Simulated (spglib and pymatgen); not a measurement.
BPt2: one structure

An unreduced description of a crystal follows.

```
BPt2
1.0
   -2.66673    -0.63124    -1.03204
    5.03679     5.26163    -7.92420
   -0.46106    -2.51721    -1.42341
B Pt
2 4
Direct
  0.36799   0.30568   0.22808
  0.53466   0.80568   0.89475
  0.00178   0.93947   0.22808
  0.90087   0.17189   0.89475
  0.16845   0.43947   0.89475
  0.73420   0.67189   0.22808
```

**Question.** What is the symmetry of this crystal? Give space group, standard cell and sites.

**Answer.** Hexagonal, point group 6/mmm, Pearson symbol hP6; the primitive cell holds 6 atoms. Sites, in one of the equivalent choices of origin:

Space group P6₃/mmc (No. 194); a = b = 2.928 Å, c = 10.357 Å, α = β = 90.00°, γ = 120.00°

```tsv
atom	site	symmetry	x	y	z
B	2c	-6m2	0.3333	0.6667	0.2500
Pt	4f	3m.	0.6667	0.3333	0.1162
```

The structure is the DFT-relaxed one (GGA, GGA+U or r2SCAN) of Materials Project entry mp-1077788. Analysis: spglib and pymatgen, 0.01 Å.
